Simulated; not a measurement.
A thermal frame of LaB6 (CaB6 type), cell La8B48, begun in the crystal structure [in the run: it stayed crystalline; mean temperature 2771 K (target 2740 K); density 4.35 g/cm³, volume +8 % from the start crystal's; mean pressure 1.0 GPa against a target of 0], from MD with PBE at 2740 K. Level of theory: PBE (plane waves, PAW).

```
Item                                               Value
-----------------  -------------------------------------
plane-wave cutoff                                 420 eV
k-points                      one point, (1/4, 1/4, 1/4)
Fermi-Dirac width                               0.236 eV
spin               not polarised; no spin-orbit coupling
```

A check of the k-sampling: on the last frame of the same run a denser mesh moved the PBE forces by 0.060 eV/Å rms, the static pressure by 0.04 GPa and the free energy by 3 meV/atom.

```
CELL_PARAMETERS angstrom
      8.53800     0.00000     0.00000
      0.00000     8.53800     0.00000
      0.00000     0.00000     8.53800
ATOMIC_POSITIONS crystal
  B  0.42885 0.29245 0.20006
  B  0.26557 0.14134 0.25542
  B  0.29696 0.44519 0.20664
  B  0.12141 0.30403 0.19014
  B  0.25440 0.31467 0.34787
  B  0.28029 0.29643 0.06661
  La 0.99543 0.99062 0.95276
  B  0.42281 0.24369 0.72453
  B  0.24903 0.10101 0.69157
  B  0.25133 0.41971 0.69830
  B  0.11989 0.28097 0.75279
  B  0.26315 0.26115 0.86152
  B  0.25839 0.25807 0.57565
  La 0.01779 0.03044 0.49219
  B  0.40375 0.77631 0.20430
  B  0.24109 0.63569 0.19996
  B  0.26538 0.93557 0.24113
  B  0.09942 0.79365 0.20947
  B  0.26895 0.76120 0.35841
  B  0.22727 0.78145 0.05994
  La 0.00464 0.51158 0.92414
  B  0.41206 0.80811 0.72389
  B  0.27263 0.62622 0.74121
  B  0.27589 0.92364 0.69550
  B  0.11956 0.74171 0.70286
  B  0.22436 0.73425 0.88867
  B  0.24877 0.75093 0.56362
  La 0.99702 0.50209 0.49044
  B  0.91833 0.32382 0.19806
  B  0.77708 0.14027 0.21661
  B  0.76530 0.43145 0.21092
  B  0.62061 0.27259 0.22856
  B  0.76193 0.26070 0.36256
  B  0.76318 0.27312 0.07541
  La 0.50864 0.03629 0.95006
  B  0.89615 0.28413 0.71816
  B  0.80971 0.09704 0.73318
  B  0.76036 0.43283 0.67930
  B  0.58588 0.30739 0.66533
  B  0.79282 0.22275 0.86774
  B  0.78343 0.27013 0.54288
  La 0.55457 0.00771 0.47133
  B  0.90283 0.77967 0.20244
  B  0.74797 0.65236 0.21980
  B  0.78648 0.93659 0.21502
  B  0.59099 0.79191 0.17485
  B  0.72264 0.78875 0.36430
  B  0.77698 0.76828 0.03181
  La 0.52234 0.56771 0.91346
  B  0.92443 0.75229 0.68230
  B  0.74759 0.62348 0.69943
  B  0.81500 0.93559 0.70591
  B  0.61891 0.80876 0.71114
  B  0.80710 0.78255 0.85016
  B  0.77483 0.78966 0.55397
  La 0.53334 0.59097 0.45558
```

**Question.** Give the forces on atoms 7, 10, 16, 22, 24, 27, 42, 43, 48, 51 (eV/Å), the static pressure (no kinetic part).

**Answer.** 
| atom | Fx Fy Fz |
|---|---|
| La7 | 2.052 1.260 1.423 |
| B10 | 1.682 0.051 1.597 |
| B16 | 1.698 -0.004 0.637 |
| B22 | 2.144 -2.761 -0.394 |
| B24 | -2.643 -1.724 -0.071 |
| B27 | 2.203 1.290 -0.407 |
| La42 | -1.603 2.398 -0.109 |
| B43 | 0.349 0.286 0.291 |
| B48 | -1.216 0.602 4.644 |
| B51 | 1.472 2.377 -0.197 |
* **static pressure (no kinetic part)**: -2.30 GPa
